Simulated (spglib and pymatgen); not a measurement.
Simulated powder pattern, Co Kα, λ = 1.79026 Å (kinematic, ideal powder, no thermal factors, no anomalous dispersion; the 14 strongest lines at most, above 1 %, up to 2θ = 90°):

| 2θ (°) | I/Imax (%) |
|---|---|
| 30.74 | 32 |
| 34.00 | 22 |
| 35.23 | 77 |
| 38.71 | 56 |
| 39.08 | 61 |
| 40.75 | 64 |
| 41.71 | 20 |
| 44.25 | 100 |
| 48.87 | 13 |
| 51.80 | 30 |
| 52.00 | 20 |
| 61.45 | 15 |
| 61.98 | 15 |
| 69.17 | 14 |

**Question.** To which candidate does the pattern belong?
A. K3(NiO2)2, Cmcm (No. 63), a = 6.1242 Å, b = 9.1294 Å, c = 10.7078 Å, α = β = γ = 90.00°
B. KPO3, Pnma (No. 62), a = 4.4453 Å, b = 5.8167 Å, c = 12.4259 Å, α = β = γ = 90.00°
C. Cs2BeO2, P2₁/c (No. 14), a = 8.1384 Å, b = 6.1271 Å, c = 11.7338 Å, α = γ = 90.00°, β = 131.13°
D. K4Be3O5, C2/c (No. 15), a = 10.2837 Å, b = 7.2316 Å, c = 10.7223 Å, α = γ = 90.00°, β = 118.06°

**Answer.** D, K4Be3O5, C2/c (No. 15), a = 10.2837 Å, b = 7.2316 Å, c = 10.7223 Å, α = γ = 90.00°, β = 118.06°

Other candidates: Cs2BeO2, DFT-relaxed, Materials Project mp-755292; KPO3, DFT-relaxed, Materials Project mp-13981; K3(NiO2)2, DFT-relaxed, Materials Project mp-27565.

Structure: Materials Project mp-28158, relaxed with DFT. Worked out with spglib and pymatgen to 0.01 Å.
